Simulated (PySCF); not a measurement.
Gas-phase reaction: 3 GeHCl3 + 2 GeH3 = 5 GeHCl + 4 HCl

Computed with PySCF and rigid-rotor harmonic-oscillator thermochemistry at 1 bar. † marks an energy on the PBE0/def2-TZVP geometry and frequencies. MP2 freezes the core. Open shells (unrestricted): GeH3 (multiplicity 2); the rest are closed-shell singlets. B3LYP is the form with VWN-RPA correlation. Ge: all electrons, no relativistic terms. GeH3, GeHCl: computed as isolated molecules; such fragments, hydroxides, amides, oligomers or adducts are transient or little studied in the gas. MP2 isn't extrapolated to the basis-set limit.

MP2/def2-TZVPP† gives ΔH°(298 K) = 661 kJ.

### Question
What do ωB97M-V/def2-TZVP†, PBE0/def2-SVP†, B3LYP/def2-TZVP† give?

### Answer
ωB97M-V/def2-TZVP†: 534 kJ; PBE0/def2-SVP†: 599 kJ; B3LYP/def2-TZVP†: 432 kJ. For scale, ΔH°(298 K) is 661 kJ at this level, 534 kJ at ωB97M-V/def2-TZVP†, and runs from 108 to 669 kJ over the 20 levels computed.
